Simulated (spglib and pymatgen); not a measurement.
An unreduced description of a crystal follows.

```xyz
10
Lattice="-3.5894 1.4934 -4.3997 -2.1542 -2.6515 4.7749 -3.3608 3.0043 3.7616" Properties=species:S:1:pos:R:3 pbc="T T T"
Ba    -3.9196     1.1514     2.9387
O     -2.2392    -0.3508     1.0578
O     -4.9967    -0.1744     5.3261
O     -5.1110    -0.9298     1.2455
O     -3.3163    -1.6765     3.4453
O     -5.7143     1.8981     0.7388
O     -6.7914     0.5723     3.1263
Sn    -6.7343     0.9500     5.1666
Sn    -3.2592    -1.2988     5.4856
Sr    -4.0339     0.3959    -1.1420
```

**Question.** Reduce this cell to its standard setting and name the space group.

**Answer.** Cubic, point group m-3m, Pearson symbol cF40; the primitive cell holds 10 atoms. Sites, in one of the equivalent choices of origin:

Space group Fm-3m (No. 225); a = 8.3031 Å, b = 8.3031 Å, c = 8.3031 Å, α = 90.00°, β = 90.00°, γ = 90.00°

```csv
atom,site,symmetry,x,y,z
Ba,4b,m-3m,0.5000,0.5000,0.5000
Sr,4a,m-3m,0.0000,0.0000,0.0000
Sn,8c,-43m,0.2500,0.2500,0.2500
O,24d,m.mm,0.0000,0.2500,0.2500
```

Structure: Materials Project mp-1227736, relaxed with DFT. Worked out with spglib and pymatgen to 0.01 Å.
